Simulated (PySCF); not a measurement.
Gas-phase reaction: 2 CH₂F₂ + 2 C₃H₇ (n-propyl) → CH₂FCF₃ + 2 C₃H₈

Energies from PySCF, thermal terms from the rigid-rotor harmonic-oscillator model, ideal gas at 1 bar. † marks an energy on the PBE0/def2-TZVP geometry and frequencies; other levels use their own. MP2 freezes the core. 6-31G* has spherical d functions here. Open shells (unrestricted): C₃H₇ (n-propyl) (multiplicity 2); the rest are closed-shell singlets. No R ln 2 is added for the mirror-image form of C₃H₇ (n-propyl). MP2 isn't extrapolated to the basis-set limit; its ΔH°(298 K) is -450.0 kJ in def2-SVP and -432.6 kJ in def2-TZVPP. The harmonic model lacks anharmonicity and excited electronic states, which grow with temperature; levels with a mode under 35 cm⁻¹ are left out. Internal rotation in C₃H₇ (n-propyl), CH₂FCF₃, C₃H₈ is treated as a harmonic vibration of one conformer, which makes the entropy rough.

| level | ΔE electronic, kJ | ΔH°(298 K), kJ | ΔS°(298 K), J/K | ΔG°(2000 K), kJ |
|---|---|---|---|---|
| HF/6-31G* | -341 | -321 | -213 | 102 |
| M06-2X/def2-TZVP† | -439 | -419 | -217 | 8 |
| MP2/def2-SVP† | -470 | -450 | -217 | -23 |
| MP2/def2-TZVPP† | -453 | -433 | -217 | -5 |
| PBE/def2-SVP | -458 | -437 | -213 | -17 |
| PBE/def2-TZVP† | -421 | -401 | -217 | 26 |
| PBE0/def2-QZVP† | -419 | -399 | -217 | 29 |
| PBE0/def2-TZVP | -422 | -402 | -217 | 25 |
| ωB97M-V/def2-TZVP† | -446 | -426 | -217 | 1 |
ΔH° is lowest at MP2/def2-SVP† and highest at HF/6-31G*. No reference value is set beside these.
